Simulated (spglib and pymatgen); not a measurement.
**TbGa4Ni: one structure**

```
TbGa4Ni
1.0
    2.07118    -7.62988     0.00000
    2.07118     7.62988     0.00000
    0.00000     0.00000     6.55140
Tb Ga Ni
2 8 2
Direct
  0.88156   0.11844   0.75000
  0.11844   0.88156   0.25000
  0.50000   0.50000   0.00000
  0.50000   0.50000   0.50000
  0.07176   0.92824   0.75000
  0.92824   0.07176   0.25000
  0.68529   0.31471   0.94852
  0.31471   0.68529   0.05148
  0.31471   0.68529   0.44852
  0.68529   0.31471   0.55148
  0.22499   0.77501   0.75000
  0.77501   0.22499   0.25000
```

Q: Compute the reciprocal basis b1, b2, b3 (a_i·b_j = 2π δ_ij).

A: rows in 1/Å:
```
 1.5168  -0.4117   0.0000
 1.5168   0.4117   0.0000
 0.0000   0.0000   0.9591
```

Zone volume 1.198 Å⁻³.

Q: How many irreducible k-points remain of a Γ-centred 11×11×7 mesh, with time reversal?

A: 144 of 847.

Coordinates from mp-1102206 of the Materials Project (computed, not measured). (spglib and pymatgen; tolerance 0.01 Å.)
